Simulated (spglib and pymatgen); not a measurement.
Space group Immm (No. 71); a = 4.2880 Å, b = 5.0659 Å, c = 9.0229 Å, α = β = γ = 90.00°

```csv
atom,site,symmetry,x,y,z
Sm,4j,mm2,0.0000,0.5000,0.1913
Ga,2a,mmm,0.0000,0.0000,0.0000
Co,4h,m2m,0.0000,0.2343,0.5000
```

Problem. Expand the sites to the full conventional cell.

Solution. 10 atoms, in fractional coordinates:

| atom | x | y | z |
|---|---|---|---|
| Sm | 0.0000 | 0.5000 | 0.1913 |
| Sm | 0.0000 | 0.5000 | 0.8087 |
| Sm | 0.5000 | 0.0000 | 0.3087 |
| Sm | 0.5000 | 0.0000 | 0.6913 |
| Ga | 0.0000 | 0.0000 | 0.0000 |
| Ga | 0.5000 | 0.5000 | 0.5000 |
| Co | 0.0000 | 0.2343 | 0.5000 |
| Co | 0.0000 | 0.7657 | 0.5000 |
| Co | 0.5000 | 0.2657 | 0.0000 |
| Co | 0.5000 | 0.7343 | 0.0000 |

The structure is the DFT-relaxed one (GGA, GGA+U or r2SCAN) of Materials Project entry mp-1207243. By spglib and pymatgen, symprec 0.01 Å.
